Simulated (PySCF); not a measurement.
Gas-phase reaction: 3 TaOCl3 + 6 Cl → 3 TaCl5 + O3

Method: PySCF energies (xtb for GFN2) plus ideal-gas RRHO corrections (1 bar). † marks an energy on the PBE0/def2-TZVP geometry and frequencies; other levels use their own. MP2 and CCSD(T) freeze the core. Open shells (unrestricted): Cl (multiplicity 2, electronic degeneracy 6); the rest are closed-shell singlets. GFN2 has no spin-polarisation term. Spin-orbit splitting is ignored; it lowers the true energy and changes the entropy of Cl. Ta: scalar-relativistic def2 core potential, no spin-orbit coupling. MP2 isn't extrapolated to the basis-set limit; its ΔH°(298 K) is -381.0 kJ in def2-SVP and -540.0 kJ in def2-TZVPP. CCSD(T) isn't extrapolated to the basis-set limit. The harmonic model lacks anharmonicity and excited electronic states, which grow with temperature; levels with a mode under 35 cm⁻¹ are left out. Strong static correlation: O3. Soft modes under 120 cm⁻¹ make the harmonic entropy rough for TaOCl3, TaCl5. Warning, large T1 diagnostic: O3 (CCSD(T)/def2-SVP†).

```
level               ΔE electronic, kJ  ΔH°(298 K), kJ  ΔS°(298 K), J/K  ΔG°(2500 K), kJ
------------------  -----------------  --------------  ---------------  ---------------
BLYP/def2-TZVP†                  -525            -517             -639             1067
CCSD(T)/def2-SVP†                -398            -390             -639             1194
GFN2-xTB                        -1192           -1184             -619              351
HF/def2-TZVP†                      77              85             -639             1669
MP2/def2-TZVPP†                  -548            -540             -639             1044
PBE/def2-SVP                     -745            -738             -639              846
PBE/def2-TZVP†                   -705            -697             -639              887
ωB97M-V/def2-TZVP†               -591            -583             -639             1001
```
ΔH° is lowest at GFN2-xTB and highest at HF/def2-TZVP†. No reference value is set beside these.
